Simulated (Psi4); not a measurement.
C2HF4, doublet, geometry from GFN2-xTB; M06-2X/6-31+G* (Psi4 1.11).

The Psi4 input:
```
memory 2 GB

molecule {
0 2
  F     1.26069219   -1.28791003   -0.57139161
  C     0.71365251   -0.11696137   -0.25645719
  F     1.41803880    0.50283064    0.67697664
  C    -0.78105306   -0.04547881   -0.23700828
  F    -1.28149873   -0.15724681    1.02186954
  F    -1.21787451    1.14470405   -0.70291554
  H    -1.20981635   -0.84675939   -0.86005854
}

set basis 6-31+g*
set reference uks

energy('m06-2x')
print_variables()
```

What the program printed (banner, timings and long lists left out):

```
   => Loading Basis Set <=

    Name: 6-31+G*
    Role: ORBITAL
    Keyword: BASIS

         ---------------------------------------------------------
                                   SCF
               by Justin Turney, Rob Parrish, Andy Simmonett
                          and Daniel G. A. Smith
                              UKS Reference
         ---------------------------------------------------------

  ==> Geometry <==

    Molecular point group: c1
    Full point group: C1

    Geometry (in Angstrom), charge = 0, multiplicity = 2:

       Center              X                  Y                   Z               Mass
    ------------   -----------------  -----------------  -----------------  -----------------
         F            1.247034750318    -1.298228581299    -0.584036870441    18.998403162730
         C            0.699995070318    -0.127279921299    -0.269102450441    12.000000000000
         F            1.404381360318     0.492512088701     0.664331379559    18.998403162730
         C           -0.794710499682    -0.055797361299    -0.249653540441    12.000000000000
         F           -1.295156169682    -0.167565361299     1.009224279559    18.998403162730
         F           -1.231531949682     1.134385498701    -0.715560800441    18.998403162730
         H           -1.223473789682    -0.857077941299    -0.872703800441     1.007825032230

  Running in c1 symmetry.

  Rotational constants: A =      0.18215  B =      0.08289  C =      0.08135 [cm^-1]
  Rotational constants: A =   5460.62389  B =   2485.03325  C =   2438.74444 [MHz]
  Nuclear repulsion =  252.671795022220891

  Charge       = 0
  Multiplicity = 2
  Electrons    = 49
  Nalpha       = 25
  Nbeta        = 24

  ==> Algorithm <==

  SCF Algorithm Type is DF.
  DIIS enabled.
  MOM disabled.
  Fractional occupation disabled.
  Guess Type is SAD.
  Energy threshold   = 1.00e-06
  Density threshold  = 1.00e-06
  Integral threshold = 1.00e-12

  ==> Primary Basis <==

  Basis Set: 6-31+G*
    Blend: 6-31+G*
    Number of shells: 50
    Number of basis functions: 116
    Number of Cartesian functions: 116
    Spherical Harmonics?: false
    Max angular momentum: 2

  ==> DFT Potential <==

   => LibXC <=

    Version 7.1.2
    S. Lehtola, C. Steigemann, M. J. T. Oliveira, and M. A. L. Marques,  SoftwareX 7, 1–5 (2018) (10.1016/j.softx.2017.11.002)

   => Composite Functional: M06-2X <=

    Hybrid M06-2X Meta-GGA XC Functional  (10.1007/s00214-007-0310-x)
    Y. Zhao and D. G. Truhlar,  Theor. Chem. Acc., 120, 215, 2008

    Deriv               =              1
    GGA                 =           TRUE
    Meta                =           TRUE

    Exchange Hybrid     =           TRUE
    MP2 Hybrid          =          FALSE

   => Exchange Functionals <=

    1.0000   XC_HYB_MGGA_X_M06_2X

   => Exact (HF) Exchange <=

    0.5400               HF

   => Correlation Functionals <=

    1.0000   XC_MGGA_C_M06_2X

   => LibXC Density Thresholds  <==

    XC_MGGA_C_M06_2X:  1.00E-12
    XC_HYB_MGGA_X_M06_2X:  1.00E-15

   => Molecular Quadrature <=

    Radial Scheme          =       TREUTLER
    Pruning Scheme         =           NONE
    Nuclear Scheme         =       TREUTLER

    Blocking Scheme        =         OCTREE
    BS radius alpha        =              1
    Pruning alpha          =              1
    Radial Points          =             75
    Spherical Points       =            302
    Total Points           =         152880
    Total Blocks           =           1202
    Max Points             =            256
    Max Functions          =            113
    Weights Tolerance      =       1.00E-15

   => Loading Basis Set <=

    Name: (6-31+G* AUX)
    Role: JKFIT
    Keyword: DF_BASIS_SCF

  ==> Integral Setup <==

  SCF_SUBTYPE=INCORE selected. In-core MEM_DF algorithm will be used.
  Using in-core AOs.

  ==> MemDFJK: Density-Fitted J/K Matrices <==

    J tasked:                   Yes
    K tasked:                   Yes
    wK tasked:                   No
    Algorithm:                 Core
    Schwarz Cutoff:           1E-12
    Mask sparsity (%):       0.9215
    Fitting Condition:        1E-10

   => Auxiliary Basis Set <=

  Basis Set: (6-31+G* AUX)
    Blend: HEAVY-AUG-CC-PVDZ-JKFIT
    Number of shells: 177
    Number of basis functions: 631
    Number of Cartesian functions: 631
    Spherical Harmonics?: false
    Max angular momentum: 3

  Minimum eigenvalue in the overlap matrix is 2.0769815490E-04.
  Reciprocal condition number of the overlap matrix is 2.0954684381E-05.
    Using symmetric orthogonalization.

  ==> Pre-Iterations <==

  SCF Guess: Superposition of Atomic Densities via on-the-fly atomic UHF (no occupation information).

   -------------------------
    Irrep   Nso     Nmo
   -------------------------
     A        116     116
   -------------------------
    Total     116     116
   -------------------------

  ==> Iterations <==

                           Total Energy        Delta E     RMS |[F,P]|

   @DF-UKS iter SAD:  -475.49930050714136   -4.75499e+02   0.00000e+00
   @DF-UKS iter   1:  -475.89471231565676   -3.95412e-01   3.42793e-03 DIIS/ADIIS
   @DF-UKS iter   2:  -475.90819624883500   -1.34839e-02   3.41376e-03 DIIS/ADIIS
   @DF-UKS iter   3:  -475.95407493526375   -4.58787e-02   4.48187e-04 DIIS/ADIIS
   @DF-UKS iter   4:  -475.95539046603045   -1.31553e-03   1.38317e-04 DIIS/ADIIS
   @DF-UKS iter   5:  -475.95562893154221   -2.38466e-04   5.96766e-05 DIIS
   @DF-UKS iter   6:  -475.95568218311888   -5.32516e-05   2.61752e-05 DIIS
   @DF-UKS iter   7:  -475.95569185318334   -9.67006e-06   1.36570e-05 DIIS
   @DF-UKS iter   8:  -475.95569369493080   -1.84175e-06   3.19829e-06 DIIS
   @DF-UKS iter   9:  -475.95569378584298   -9.09122e-08   1.16236e-06 DIIS
   @DF-UKS iter  10:  -475.95569379629825   -1.04553e-08   4.55895e-07 DIIS
  Energy and wave function converged.

  ==> Post-Iterations <==

   Electrons on quadrature grid:
      Nalpha   =   25.0000017428 ; deviation = 1.743e-06
      Nbeta    =   24.0000029453 ; deviation = 2.945e-06
      Ntotal   =   49.0000046881 ; deviation = 4.688e-06

   @Spin Contamination Metric:   3.597833539E-03
   @S^2 Expected:                7.500000000E-01
   @S^2 Observed:                7.535978335E-01
   @S   Expected:                5.000000000E-01
   @S   Observed:                5.000000000E-01

    Orbital Energies [Eh]
    ---------------------

    Alpha Occupied:

[...]
      25A     -0.322992

    Alpha Virtual:

[...]
     116A      5.700844

    Beta Occupied:

[...]
    Beta Virtual:

[...]
    Final Occupation by Irrep:
              A
    DOCC [    24 ]
    SOCC [     1 ]
    NA   [    25 ]
    NB   [    24 ]

  @DF-UKS Final Energy:  -475.95569379629825

   => Energetics <=

    Nuclear Repulsion Energy =            252.6717950222208913
    One-Electron Energy =               -1161.2539994727208068
    Two-Electron Energy =                 457.9732477932752772
    DFT Exchange-Correlation Energy =     -25.3467371390735927
    Empirical Dispersion Energy =           0.0000000000000000
    VV10 Nonlocal Energy =                  0.0000000000000000
    Total Energy =                       -475.9556937962982488

  UHF NO Occupations:
  HONO-2 :   23  A 1.9996873
  HONO-1 :   24  A 1.9991554
  HONO-0 :   25  A 1.0000000
  LUNO+0 :   26  A 0.0008446
  LUNO+1 :   27  A 0.0003127
  LUNO+2 :   28  A 0.0002454
  LUNO+3 :   29  A 0.0001820

Computation Completed

Properties will be evaluated at   0.000000,   0.000000,   0.000000 [a0]

Properties computed using the SCF density matrix

 Multipole Moments:

 ------------------------------------------------------------------------------------
     Multipole            Electronic (a.u.)      Nuclear  (a.u.)        Total (a.u.)
 ------------------------------------------------------------------------------------

 L = 1.  Multiply by 2.5417464519 to convert [e a0] to [Debye]
 Dipole X            :          1.1560639           -1.2646320           -0.1085681
 Dipole Y            :          0.5251480           -0.9554622           -0.4303142
 Dipole Z            :          0.7198571           -1.1709080           -0.4510509
 Magnitude           :                                                    0.6327751

 ------------------------------------------------------------------------------------

  Variable Map:
  ----------------------------------------------------------------------------
[...]
  Array Variable Map:
  ----------------------------------------------------------------------------
[...]
[...]
```
